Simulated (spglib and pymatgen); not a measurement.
Simulated powder pattern, Cu Kα1, λ = 1.54056 Å (kinematic, ideal powder, no thermal factors, no anomalous dispersion; the 14 strongest lines at most, above 1 %, up to 2θ = 90°):

| 2θ (°) | I/Imax (%) |
|---|---|
| 27.51 | 28 |
| 28.57 | 29 |
| 32.38 | 67 |
| 35.37 | 64 |
| 36.22 | 100 |
| 44.43 | 67 |
| 49.01 | 21 |
| 52.09 | 26 |
| 53.06 | 20 |
| 58.03 | 31 |
| 64.65 | 22 |
| 66.13 | 14 |
| 70.82 | 21 |
| 76.41 | 23 |

To which candidate does the pattern belong?
A) SmSi3Ir, I4mm (No. 107), a = b = 4.2188 Å, c = 9.8026 Å, α = β = γ = 90.00°
B) DyZnSi, P-6m2 (No. 187), a = b = 4.0749 Å, c = 4.0499 Å, α = β = 90.00°, γ = 120.00°
C) Dy(SiIr)2, P4/nmm, origin choice 1 (No. 129), a = b = 4.0747 Å, c = 9.7174 Å, α = β = γ = 90.00°
D) YSi3Ir, I4mm (No. 107), a = b = 4.1758 Å, c = 9.7841 Å, α = β = γ = 90.00°

C, Dy(SiIr)2, P4/nmm, origin choice 1 (No. 129), a = b = 4.0747 Å, c = 9.7174 Å, α = β = γ = 90.00°

Other candidates: DyZnSi, DFT-relaxed, Materials Project mp-1225041; SmSi3Ir, DFT-relaxed, Materials Project mp-1068639; YSi3Ir, DFT-relaxed, Materials Project mp-1068587.

The structure is the DFT-relaxed one (GGA, GGA+U or r2SCAN) of Materials Project entry mp-1079089. By spglib and pymatgen, symprec 0.01 Å.
